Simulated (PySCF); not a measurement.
Gas-phase reaction: 2 InH + C2H2 (acetylene) + 2 NH2 + 2 CH4 → 2 In(CH3)2NH2

Method: PySCF energies plus ideal-gas RRHO corrections (1 bar). † marks an energy on the PBE0/def2-TZVP geometry and frequencies. MP2 freezes the core. Open shells (unrestricted): NH2 (multiplicity 2); the rest are closed-shell singlets. In: scalar-relativistic def2 core potential, no spin-orbit coupling. Methyl groups turn as free rotors in In(CH3)2NH2. InH, In(CH3)2NH2: computed as isolated molecules; such fragments, hydroxides, amides, oligomers or adducts are transient or little studied in the gas. MP2 isn't extrapolated to the basis-set limit; its ΔH°(298 K) is -753.4 kJ in def2-SVP and -810.9 kJ in def2-TZVPP. The harmonic model lacks anharmonicity and excited electronic states, which grow with temperature; levels with a mode under 35 cm⁻¹ are left out. Soft modes under 120 cm⁻¹ make the harmonic entropy rough for In(CH3)2NH2.

```
level               ΔE electronic, kJ  ΔH°(298 K), kJ  ΔS°(298 K), J/K  ΔG°(2500 K), kJ
------------------  -----------------  --------------  ---------------  ---------------
BLYP/def2-TZVP†                  -649            -593             -621              875
MP2/def2-TZVPP†                  -867            -811             -621              656
PBE/def2-TZVP†                   -788            -733             -621              735
PBE0/def2-QZVP†                  -803            -747             -621              720
PBE0/def2-SVP†                   -792            -737             -621              731
LDA/def2-TZVP†                  -1027            -972             -621              496
ωB97M-V/def2-TZVP†               -812            -756             -621              711
```
ΔH° is lowest at LDA/def2-TZVP† and highest at BLYP/def2-TZVP†. No reference value is set beside these.
